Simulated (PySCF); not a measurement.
Gas-phase reaction: ZnCH₃ + 3 CH + 2 CHF → ZnF₂ + 2 C₃H₄ (cyclic)

Method: PySCF energies plus ideal-gas RRHO corrections (1 bar). † marks an energy on the PBE0/def2-TZVP geometry and frequencies; other levels use their own. 6-31G* has spherical d functions here. Open shells (unrestricted): ZnCH₃ (multiplicity 2), CH (multiplicity 2, electronic degeneracy 4); the rest are closed-shell singlets. Spin-orbit splitting is ignored; it lowers the true energy and changes the entropy of CH. B3LYP is the form with VWN-RPA correlation. Zn: all electrons, no relativistic terms. ZnCH₃, CHF: computed as isolated molecules; such fragments, hydroxides, amides, oligomers or adducts are transient or little studied in the gas. The harmonic model lacks anharmonicity and excited electronic states, which grow with temperature; levels with a mode under 35 cm⁻¹ are left out. Warning, spin contamination: CH (B3LYP/def2-TZVP†, BLYP/def2-TZVP†, PBE/def2-TZVP†, PBE0/def2-SVP†, LDA/def2-TZVP†).

```csv
level,"ΔE electronic, kJ","ΔH°(298 K), kJ","ΔS°(298 K), J/K","ΔG°(1200 K), kJ"
B3LYP/6-31G*,-2308,-2230,-510,-1606
B3LYP/def2-TZVP†,-2242,-2165,-511,-1538
BLYP/def2-TZVP†,-2220,-2143,-511,-1516
PBE/def2-TZVP†,-2386,-2309,-511,-1682
PBE0/def2-SVP†,-2395,-2318,-511,-1691
LDA/def2-TZVP†,-2687,-2610,-511,-1983
```
ΔH° is lowest at LDA/def2-TZVP† and highest at BLYP/def2-TZVP†. No reference value is set beside these.
